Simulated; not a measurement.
**Bethe-Salpeter calculation for Cs2HgSe2 (Pbam)**

Wanted: the optical gap of Cs2HgSe2 (Pbam), as against its quasiparticle gap.

Method: G0W0 and the Bethe-Salpeter equation on PBE, plane waves, PAW.

### 1. The structure

Symmetry: Pbam, No. 55, orthorhombic system. Conventional cell: a = 8.185 Å, b = 10.330 Å, c = 4.711 Å, α = 90.00°, β = 90.00°, γ = 90.00°. Nearest to Cs lie 6 Se at 3.66 to 3.72 Å and 1 Cs at 3.87 Å. Nearest to Hg lie 2 Se at 2.41 Å. Se has 1 Hg at 2.41 Å and 6 Cs at 3.66 to 3.72 Å nearest. Farther neighbours and most contacts between anions are not listed.

The cell and positions come from the Crystallography Open Database and are kept as given unless a step says otherwise. Spin-orbit coupling is left out unless a step names it.

### 2. G0W0 for the gap opening

Now the one-shot GW correction: screening in the RPA, then the self-energy of the levels asked for. This step takes PAW set soft_1 files.

This step: G0W0 on PBE, plane waves, PAW; PAW set soft_1.

input.yaml reads:

```yaml
crystal:
  lattice:
    - [8.1849, 0.0, 0.0]
    - [0.0, 10.3302, 0.0]
    - [0.0, 0.0, 4.7112]
  atoms:
    - { symbol: Cs, position: [0.39222, 0.83311, 0.5] }
    - { symbol: Cs, position: [0.60778, 0.16689, 0.5] }
    - { symbol: Cs, position: [0.89222, 0.66689, 0.5] }
    - { symbol: Cs, position: [0.10778, 0.33311, 0.5] }
    - { symbol: Hg, position: [0.5, 0.5, 0.0] }
    - { symbol: Hg, position: [0.0, 0.0, 0.0] }
    - { symbol: Se, position: [0.23025, 0.59445, 0.0] }
    - { symbol: Se, position: [0.76975, 0.40555, 0.0] }
    - { symbol: Se, position: [0.73025, 0.90555, 0.0] }
    - { symbol: Se, position: [0.26975, 0.09445, 0.0] }
kpoints:
  mp_grid: { grid: [2, 2, 4] }
hamiltonian:
  xc: pbe
  pseudopotentials: { kind: paw, paw: { folder: soft_1 } }
scf:
  occupations: { method: fixed }
gw:
  n_empty_bands: 904
  ecut_chi: 100.0
  qp_bands: [v3, c3]
  qp_kpoints: band_edges
  screening: { model: contour_deformation }
```

Launch:

```
dft run input.yaml --threads 2 --pin off --max-ram 92160MiB --backend cuda --events-out ev --progress --plain --runs-dir out --devices 1 --max-vram 13GiB
```

Numbers of over 12 decimals in the logs are rounded to 6 here.

The program printed:

```text
GPUs: using 1 of 1 available (devices: 1).
Engine: dft, x86_64-unknown-linux-gnu
Pseudopotentials: kind: paw
Pseudopotential: Cs, paw, valence charge 9, recommended cutoff 420 eV (normal), soft_1/Cs.paw
Pseudopotential: Hg, paw, valence charge 20, recommended cutoff 420 eV (normal), soft_1/Hg.paw
Pseudopotential: Se, paw, valence charge 16, recommended cutoff 420 eV (normal), soft_1/Se.paw
Functional definition: PBE
  parameter kappa = 0.804
  parameter beta = 0.066725
  exchange = pbe_x(kappa = kappa, mu = beta*pi^2/3)
  correlation = pbe_c(beta = beta)
device memory: the entry about to start is reckoned to put 3.6 GiB on a device that reports 51.6 GiB free (of which the cap on the GPU budget leaves the run 13.0 GiB)
GPU FFT provider: cuFFT
GPU libraries: cuBLAS 13.8.2, cuFFT 12.4.0, cuSOLVER 12.3.4
Crystal: 10 atoms, lattice volume = 398.340 Å³
Basis set: ecut = 420 eV, 7743 PW (Γ)
Bands: 84, of which v1, the nominal top of the filled ones, is band 70 counted from 1 (69 counted from 0)
Symmetry: 8 space group operations
Space group: Pbam (ITA 55), of the structure as read, at distance tolerance 7.4e-5 Å
k-points: 12 of 16
Non-local potential: Cs, projectors of the file, l = 0: 3, l = 1: 2, l = 2: 2, l = 3: 2
Non-local potential: Hg, projectors of the file, l = 0: 3, l = 1: 2, l = 2: 2, l = 3: 1
Non-local potential: Se, projectors of the file, l = 0: 2, l = 1: 2, l = 2: 3, l = 3: 1
PAW form: soft (Blöchl's): semilocal exchange-correlation on the pseudo side does not see the compensation charge
PAW one-centre angular grid: Cs, 194 points (default); XC on 64 Gauss nodes
[...]
k-point 1: bands = [... 66 lower, 4.6053, 4.7043, 4.8464, 4.8545, 7.5854, 8.0473, 8.1582, 8.8896, ... 10 higher]
  k-point 2: bands = [... 66 lower, 4.4693, 4.5926, 4.6310, 4.8666, 7.9747, 8.0084, 8.0294, 8.1734, ... 10 higher]
  k-point 11: bands = [... 66 lower, 4.4959, 4.4959, 5.0727, 5.0727, 7.5731, 7.5731, 8.3470, 8.3470, ... 10 higher]
--- G₀W₀: contour deformation, 7 samples at zero and on the imaginary axis and 1 off it, 16 q-points, 904 empty bands' worth ---
  eigenvalues of the whole cell's RPA ε∞ on this k-mesh (on a slab, of 1 + 4πα/V) = 3.3182, 3.6073, 4.5788; static W/v taken at q = 0 is 0.257034
  gw.qp_kpoints: band_edges: 12 of 12 stored k-points solved, in 1 pass; an edge of the gap read off the rows below is read off those points alone
    ik  band        ε_KS         Σx   Σc(E_QP)       V_xc       Z   E_QP_lin       E_QP  E_QP is
     0    68      4.9859   -17.5731     2.0677   -14.5485  0.7513     4.0058     4.0290  root
     0    69      5.1111   -17.4270     2.0244   -14.4541  0.7522     4.1406     4.1626  root
     0    70      5.1461   -17.5869     2.0315   -14.6060  0.7526     4.1749     4.1967  root
     0    71      7.1768    -9.4146    -2.9602   -12.8669  0.8034     7.6720     7.6689  root
     0    72      8.0338    -5.1090    -3.1520    -8.5557  0.8094     8.3298     8.3285  root
     0    73      8.2945   -10.6045    -3.2914   -14.5849  0.7861     8.9919     8.9835  root
     1    68      4.7043   -17.0712     2.1201   -13.9830  0.7469     3.7097     3.7362  root
     1    69      4.8464   -17.2206     2.0825   -14.1659  0.7506     3.8489     3.8742  root
[...]
11    70      5.0727   -17.5896     2.0290   -14.6114  0.7527     4.1013     4.1236  root
    11    71      7.5731    -5.0437    -3.0349    -8.3459  0.8119     7.8415     7.8405  root
    11    72      7.5731    -5.0437    -3.0349    -8.3459  0.8119     7.8415     7.8405  root
    11    73      8.3470   -10.3413    -3.3543   -14.4101  0.7874     9.0708     9.0615  root
[key lines of the parts left out:]
SCF converged after 10 iterations
Free energy (F): -72199.938719 eV
Fermi energy:    5.173163 eV
```

It took 1.8 min on 1 × NVIDIA H100 80GB HBM3 (shared by 6 runs) with 2 threads of AMD EPYC 7R13 (Zen 3), shared host; peak memory 4.5 GiB.

This step gave:

- bands summed: 974
- RPA ε∞ on this mesh (eigenvalues): 3.318, 3.607, 4.579
- plane waves in the screening matrix: 923
- q-points in the mesh: 16
- G0W0 gap on the mesh: 3.437 eV
- k of the valence top: -0.5, 0, 0
- k of the conduction bottom: 0, 0, 0
- starting gap on the mesh: 2.004 eV
- Z at the valence top: 0.7535
- Z at the conduction bottom: 0.8034
- least direct G0W0 gap on the computed points: 3.472 eV

The gap on the mesh goes from 2.00 eV to 3.44 eV, a correction of +1.43 eV. Between the two edge states, bare exchange in place of the xc potential would open the gap by 6.40 eV, and correlation takes back 4.97 eV.

The least gap on the mesh changes by +1.433 eV and the levels at the start's least direct gap part by 1.441 eV; the latter is taken as a rigid shift (scissors) of the empty bands in the next step.

### 3. Excitons and spectrum

Optical absorption needs the electron-hole interaction, solved here in a basis of vertical transitions on the mesh. The screening is rebuilt for this mesh, statically, with 647 empty bands and 150 eV, which need not match the G0W0 run that gave the shift.

This step: Bethe-Salpeter equation with static RPA screening on PBE, plane waves, PAW; PAW set soft_1.

input.yaml, as its differences from that of step 2:

```diff
@@ -24,6 +24,14 @@
 gw:
-  n_empty_bands: 904
-  ecut_chi: 100.0
-  qp_bands: [v3, c3]
-  qp_kpoints: band_edges
-  screening: { model: contour_deformation }
+  n_empty_bands: 647
+  ecut_chi: 150
+  qp_bands: [v1, c1]
+  qp_kpoints: []
+  bse:
+    transition_bands: [v12, c7]
+    qp_source: scissors
+    spin: both
+    broadening: 0.15
+    e_max: 9
+    de: 0.1
+    n_excitons: 12
+    scissors: 1.441
```

The program printed:

```text
GPUs: using 1 of 1 available (devices: 1).
[...]
GPU FFT provider: cuFFT
GPU libraries: cuBLAS 13.8.2, cuFFT 12.4.0, cuSOLVER 12.3.4
Crystal: 10 atoms, lattice volume = 398.340 Å³
Basis set: ecut = 420 eV, 7743 PW (Γ)
Bands: 84, of which v1, the nominal top of the filled ones, is band 70 counted from 1 (69 counted from 0)
[... 1 set-up line left out ...]
[...]
k-points: 12 of 16
[...]
GPU buffer pool allocated for 138240 grid points (all kernels)
[...]
SCF iter   1: F=—  HF=-72205.750035 eV  |F-HF|=—  |Δ(HF+E_count)|=         —  Δρ=4.04e-2  dr2=1.64e1  ethr=3.10e-3  ⟨swp⟩=4.7  Hψ=3071  notcnv=0  defer=118
[...]
SCF iter  10: F=-72199.938719 eV  HF=-72199.938719 eV  |F-HF|=1.47e-8  |Δ(HF+E_count)|=   3.09e-7  Δρ=1.38e-6  dr2=1.56e-8  ethr=7.14e-11  ⟨swp⟩=14.5  Hψ=4899  notcnv=0
SCF 1 converged in 10 iterations: F = -72199.938719 eV  dr2 = 1.56e-8
[...]
NSCF: frozen V_eff on 12 k-points
[...]
G₀W₀ screening: q 1/12
[... further progress lines ...]
BSE kernel: spin channel 1/2
BSE solve: spin channel 1/2
BSE kernel: spin channel 2/2
BSE solve: spin channel 2/2
SCF converged after 10 iterations
Free energy (F): -72199.938719 eV
[...]
Internal energy: -72199.938719 eV  (E = F + TS)
E sigma→0 (E₀):  -72199.938719 eV
Fermi energy:    5.173163 eV
[...]
--- Band table (eV; the first three rows and the last of 12) ---
  k-point 0: bands = [... 66 lower, 4.8315, 4.9859, 5.1111, 5.1461, 7.1768, 8.0338, 8.2945, 8.8750, ... 10 higher]
  k-point 1: bands = [... 66 lower, 4.6053, 4.7043, 4.8464, 4.8545, 7.5854, 8.0473, 8.1582, 8.8896, ... 10 higher]
  k-point 2: bands = [... 66 lower, 4.4693, 4.5926, 4.6310, 4.8666, 7.9747, 8.0084, 8.0294, 8.1734, ... 10 higher]
  k-point 11: bands = [... 66 lower, 4.4959, 4.4959, 5.0727, 5.0727, 7.5731, 7.5731, 8.3470, 8.3470, ... 10 higher]
--- G₀W₀: static screening alone, 16 q-points, 647 empty bands' worth ---
[...]
bands read: the sum over 717 bands ends inside a degenerate multiplet in 9 slots, whose members it reads at an even weight; the widest, k=3: bands 717 to 718 (counted from 1) at 1/2 each
  no quasiparticle row is asked (gw.qp_kpoints: []): no self-energy is formed
--- BSE, the full Hamiltonian: transition bands 59..77 (1-based), QP source scissors Δ = 1.4410 eV, η = 0.1500 eV ---
  direct gap over the transition bands E_g = 3.4717 eV
  independent-particle ε₂ (isotropic): the first peak in photon energy that reaches 0.5 of the largest value on the photon grid stands at 4.8000 eV
  singlet: D = 1488 transitions (at most N_k N_v N_c = 16·12·8), matrices of 4.45 MB by symmetry, their asymmetry as assembled 1.15e-17
    solver: dense (1488 poles)
    ε₂ (isotropic): the first peak in photon energy that reaches 0.5 of the largest value on the photon grid stands at 4.0000 eV
    lowest excitons Ω (binding E_g − Ω): Ω1 = 2.8283 eV (0.6435 eV) Ω2 = 2.8510 eV (0.6208 eV) Ω3 = 2.9709 eV (0.5009 eV)
  triplet (exchange-off; dark — its exciton energies are the physical product): D = 1488 transitions (at most N_k N_v N_c = 16·12·8), matrices of 4.45 MB by symmetry, their asymmetry as assembled 1.02e-17
    solver: dense (1488 poles)
[...]
```

It took 71 s on 1 × NVIDIA H100 80GB HBM3 (shared by 6 runs) with 2 threads; peak memory 3.7 GiB.

This step gave:

- RPA ε∞ on this mesh (eigenvalues): 3.316, 3.605, 4.576
- lowest singlet exciton: 2.828 eV
- binding of the lowest state below the direct gap: 0.6435 eV
- first strong exciton (over a fiftieth of the strongest listed): 3.208 eV
- direct gap of the transition levels: 3.472 eV
- transitions in the window: 1488
- lowest triplet exciton: 2.619 eV
- triplet binding: 0.8531 eV

The binding is 1.1 times the screened Coulomb term of one mesh cell (0.59 eV), so it is not shown settled.

The lowest singlet stands at 2.828 eV, 0.643 eV under the least direct gap on its mesh.

Singlet. Lines of the exciton spectrum (strongest = 100):

```
position (eV)  lines merged             label  weight, relative
        2.828             1  binding 0.643 eV               0.0
        2.851             1  binding 0.621 eV               0.0
        2.971             1  binding 0.501 eV               0.0
        3.125             2  binding 0.347 eV               0.6
        3.133             1  binding 0.338 eV               0.0
        3.208             1  binding 0.264 eV                69
        3.232             1  binding 0.240 eV               0.0
        3.245             1  binding 0.227 eV               0.0
        3.260             1  binding 0.211 eV               100
        3.287             1  binding 0.184 eV               0.0
        3.293             1  binding 0.179 eV               0.0
```

Labels count from the least direct gap. A state built on deeper or higher bands can be bound though it lies near or above that gap.

The ε₂ has structure finer than the step of the table below, so its rows give means over 0.5 eV, whole bins alone (the curve runs from 0 to 9 eV). Peaks (eV: height): BSE xx 4.40: 4.92, 5.30: 4.69, 6.80: 5.69; BSE yy 3.30: 1.75, 4.40: 2.51, 5.30: 3.59, 7.00: 1.93; BSE zz 3.20: 1.25, 4.90: 2.64, 6.60: 3.81; no interaction, no local fields xx 5.80: 13.5; no interaction, no local fields yy 5.80: 4.89, 8.00: 1.60.

Lorentzian half-width 0.15 eV; transition window only. Limits: finite bands, cutoff and mesh; no spin-orbit coupling; coarse k mesh; exciton not shown settled in the k mesh. ε₂ against photon energy; means over each step:

```
photon energy (eV)  BSE xx   BSE yy   BSE zz  no interaction, no local fields xx  no interaction, no local fields yy  no interaction, no local fields zz
               0.5  0.0136  0.00871  0.00587                              0.0153                             0.00632                             0.00368
               1.0  0.0293   0.0191   0.0129                              0.0324                              0.0134                             0.00780
               1.5  0.0507   0.0340   0.0230                              0.0537                              0.0223                              0.0130
               2.0  0.0851   0.0608   0.0417                              0.0836                              0.0350                              0.0204
               2.5   0.157    0.133   0.0970                               0.131                              0.0558                              0.0330
               3.0   0.449    0.728    0.595                               0.220                              0.0999                              0.0629
               3.5    1.94     1.17    0.720                               0.450                               0.300                               0.260
               4.0    3.20     1.87    0.842                                1.82                               0.948                               0.584
               4.5    4.40     2.26     1.05                                5.92                                1.88                               0.857
               5.0    4.28     2.32     2.21                                7.24                                3.01                               0.960
               5.5    4.05     2.92     1.48                                11.4                                3.78                                1.72
               6.0    4.20     2.44     1.53                                9.88                                3.59                                1.93
               6.5    4.68     1.65     2.55                                5.68                                2.35                                2.05
               7.0    4.30     1.70     1.40                                3.15                                1.35                                1.54
               7.5    1.83    0.942    0.823                                1.09                                1.12                                1.71
               8.0   0.685    0.862    0.860                               0.589                                1.49                                1.43
               8.5   0.337    0.505    0.420                               0.476                                1.33                                1.24
```

### 4. Summary of results

```json
{
 "direct gap of the transition levels": "3.472 eV",
 "lowest singlet exciton": "2.828 eV (not shown settled in the k mesh)",
 "binding of the lowest state below the direct gap": "0.643 eV (not shown settled in the k mesh)",
 "first strong exciton (over a fiftieth of the strongest listed)": "3.208 eV (not shown settled in the k mesh)",
 "lowest triplet exciton": "2.619 eV (not shown settled in the k mesh)",
 "BSE settings": "2×2×4 mesh, bands v12 to c7, scissors 1.441 eV, screening to 150 eV, broadening 0.15 eV",
 "known limits": "not at the basis limit; no spin-orbit coupling; coarse k mesh"
}
```

The lowest singlet lies at 2.828 eV, 0.643 eV below the direct gap of 3.472 eV; it is dark (under 2 % of the strongest listed), and the first strong state is at 3.208 eV. The lowest triplet lies 210 meV below the lowest singlet, which need not be its partner. Averaged over the axes and within the window, the tallest peak of ε₂ lies at 5.8 eV without the electron-hole interaction and at 5.3 eV with it (not always the same feature), and its height goes from 6.9 to 3.4; the share of the area under ε₂ that lies below the direct gap goes from 1 % (broadening alone) to 6 %. One cell of this mesh carries a screened Coulomb term of about 0.59 eV (Madelung constant of a cube times e² over ε∞ and the supercell's size, a rough estimate for this lattice), and the binding is 1.1 times that, so this mesh alone does not show it settled. A rigid shift treats all transitions alike. In the G0W0 table the openings from the upper filled bands to the empty bands at the same k run from +1.22 to +1.71 eV (median +1.40), where the shift is +1.44 eV, so peaks stand off by such differences. Screening is static and electronic alone, with no phonons, and the spectrum holds only transitions inside the band window. The 2×2×4 mesh is coarse for this cell (its supercell is 16 Å along the shortest edge). The RPA ε∞ on it, from the PBE start, is 3.32, 3.61 and 4.58; such meshes misread the long-range screening, most where the gap is narrow. The many-body steps are scalar-relativistic: spin-orbit coupling is not in them.

[Paths, hosts, dates, memory and timing lines, banners, echoed tables and standing remarks are left out of the program output.]

[Logs are printed without paths, hosts, clocks, repeated set-up lines and the standing remarks that a program may print on its own settings, such as how far it seeks lower states.]

[Runs of the session that timed out or met a known fault of the program may be left out.]

[Cells called generated may have been cut or substituted from an entry of the Crystallography Open Database or the Materials Project.]

[Hosts, paths, dates, database ids (printed as entryN), source tags and the programs' standing remarks are cut or masked in the printed files.]
